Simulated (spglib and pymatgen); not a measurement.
Dy(FeGe)₂: one structure

An unreduced description of a crystal follows.

```xyz
10
Lattice="1.9548 1.9548 5.4233 -1.9548 1.9548 -5.4233 -1.9548 -1.9548 16.2699" Properties=species:S:1:pos:R:3 pbc="T T T"
Dy    -0.1020     2.2930     8.2811
Dy    -2.0568     0.3382    13.7044
Fe    -0.1020     0.3382    10.9928
Fe    -0.1020     0.3382     0.1462
Fe    -0.1020     0.3382    16.4161
Fe    -0.1020     0.3382     5.5695
Ge    -0.1020     2.2930     4.0963
Ge    -2.0568     0.3382     9.5196
Ge    -2.0568     0.3382     7.0429
Ge    -0.1020     2.2930     1.6196
```

Problem. Determine the space group and list the independent atoms.

Solution. Tetragonal, point group 4/mmm, Pearson symbol tI10; the primitive cell holds 5 atoms. Sites, in one of the equivalent choices of origin:

Space group I4/mmm (No. 139); a = 3.910 Å, b = 3.910 Å, c = 10.847 Å, α = 90.00°, β = 90.00°, γ = 90.00°

```
atom  site  symmetry       x       y       z
----  ----  --------  ------  ------  ------
Dy      2a     4/mmm  0.0000  0.0000  0.0000
Fe      4d      -4m2  0.0000  0.5000  0.2500
Ge      4e       4mm  0.0000  0.0000  0.3858
```

Structure: Materials Project mp-21426, relaxed with DFT. By spglib and pymatgen, symprec 0.01 Å.
